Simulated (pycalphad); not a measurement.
Computed with pycalphad from the COST 507 light-alloy database (1999), at 1 atm. The data set is of 1999 and partly superseded. Phase fractions are per mole of atoms.

Problem. Give the equilibrium state of Al-91.3Li (at.%) at 400 K.

Solution. bcc, fraction 0.718, with 99.97 Li at.%; AL4LI9, fraction 0.282, with 69.2 Li at.%.

Problem. Give the equilibrium state of Al-91.3Li (at.%) at 520 K.

Solution. liquid, fraction 0.806, with 96.6 Li at.%; AL4LI9, fraction 0.194, with 69.2 Li at.%.

Database names, with the compositions (at.%) that they take in these runs: AL4LI9: Li 69 Al 31.
